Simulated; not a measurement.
# Quick settings and what they miss: HfSb₄Mo (P1, 6 atoms in the cell)

Self-consistent single point.

```yaml
crystal:
  lattice:
    - [5.15911, -1.83344, 0.00000]
    - [5.15911, 1.83344, 0.00000]
    - [-4.18047, 0.00000, 7.32575]
  atoms:
    - { symbol: Hf, position: [0.16468, 0.13746, 0.19107] }
    - { symbol: Sb, position: [0.84609, 0.86305, 0.47526] }
    - { symbol: Sb, position: [0.16095, 0.15662, 0.54684] }
    - { symbol: Sb, position: [0.38711, 0.40394, 0.09187] }
    - { symbol: Sb, position: [0.60017, 0.58366, 0.88743] }
    - { symbol: Mo, position: [0.84203, 0.85631, 0.80753] }
```

Method: PBEsol, default PAW files made with PBE (plane waves).

Base settings: basis.ecutwfc = 420 eV; kpoints.mp_grid.grid = 5 5 3; hamiltonian.xc = pbesol; hamiltonian.pseudopotentials = {kind: paw} (the program's default PAW files); scf.occupations.method = fermi_dirac; scf.occupations.width = 0.05 eV.

Tight run (finer mesh or higher cutoff; not a proven limit): basis.ecutwfc: 420 eV → 590 eV; kpoints.mp_grid.grid: 5 5 3 → 7 7 5; scf.convergence.dr2_threshold: default (1e-07 eV) → 1e-09 eV. It gave pressure -2.08 GPa; largest force (vector length) 0.627 eV/Å.

Quick runs, as changes from the base:
- A: the base itself
- B: basis.ecutwfc: 420 eV → 210 eV; kpoints.mp_grid.grid: 5 5 3 → 2 2 2; kpoints.mp_grid.shift: default → 0.5 0.5 0.5; scf.convergence.dr2_threshold: default (1e-07 eV) → 0.001 eV
- C: basis.ecutwfc: 420 eV → 250 eV; kpoints.mp_grid.grid: 5 5 3 → 1 1 1; hamiltonian.xc: pbesol → lda; scf.occupations.method: fermi_dirac → gaussian; scf.occupations.width: 0.05 eV → 0.2 eV; kpoints.mp_grid.shift: default → 0.5 0.5 0.5; scf.convergence.dr2_threshold: default (1e-07 eV) → 0.0001 eV [LDA (PW92)]
- D: basis.ecutwfc: 420 eV → 250 eV; kpoints.mp_grid.grid: 5 5 3 → 3 3 3; scf.occupations.width: 0.05 eV → 0.272 eV
- E: basis.ecutwfc: 420 eV → 210 eV; kpoints.mp_grid.grid: 5 5 3 → 4 4 4; scf.occupations.method: fermi_dirac → methfessel_paxton; scf.occupations.width: 0.05 eV → 0.136 eV; scf.convergence.dr2_threshold: default (1e-07 eV) → 0.001 eV
- F: basis.ecutwfc: 420 eV → 335 eV; kpoints.mp_grid.grid: 5 5 3 → 6 6 6

Energies are extrapolated to zero smearing width, which holds to low order in the width alone.

Dashes: time of B, C, D, E, under 30 s; energy of C, another energy zero.

† marks runs with another functional, U, potentials or spin treatment: their distance from the tight run is not a convergence error alone.

The count of work is k-points × plane waves × bands × iterations; it is no time. Core times come from one kind of shared machine and are given to one figure; runs under 30 s give none.

Pressures in the table are the program's without its Pulay estimate, at a fixed set of plane waves; the tight run's value above holds the estimate.

The starting cell comes from a database of computed structures (which also holds hypothetical and non-ambient phases and stackings), without a prior relaxation at this level. Its atoms were displaced at random from the sites of space group no. 8. Spin polarisation is off.

| run | energy less tight (meV/atom) | pressure less tight (GPa) | largest miss in a force vector (eV/Å) | count of work / tight | core time / tight (rough) |
|---|---|---|---|---|---|
| A | 2.5 | -0.02 | 0.059 | 0.12 | 0.2 |
| B | 5615.4 | -223.27 | 1.109 | 0.0037 | – |
| C† | – | -40.99 | 2.451 | 0.0014 | – |
| D | 1005.8 | -50.47 | 0.204 | 0.027 | – |
| E | 5576.2 | -223.50 | 0.650 | 0.028 | – |
| F | 11.7 | -1.02 | 0.027 | 0.32 | 0.3 |

Among the runs at the tight run's level, the energy misses run from 2.5 to 5615.4 meV/atom.

Keys are those of the program.
